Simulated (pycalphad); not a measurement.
Effect of Y content in Cu-Y

Source of the numbers: pycalphad with the COST 507 light-alloy database (1999); pressure 1 atm. The data set is of 1999 and partly superseded. Phase fractions are per mole of atoms.

Question: One of these alloys has its liquidus at 943 °C, its solidus at 911 °C, and holds CU6Y 0.95, CU4Y 0.05 at 427 °C. Which?
(A) Cu-30.9Y (at.%)
(B) Cu-15.45Y (at.%)
(C) Cu-46.35Y (at.%)
(D) Cu-3.86Y (at.%)

Answer: B, Cu-15.45Y (at.%). The others: Cu-3.86Y (at.%), liquidus 1024, solidus 880; Cu-30.9Y (at.%), liquidus 886, solidus 875; Cu-46.35Y (at.%), liquidus 935, solidus 840

Database names, with the compositions (at.%) that they take in these runs: CU6Y: Cu 85-87 Y 13-15; CU4Y: Cu 80 Y 20.
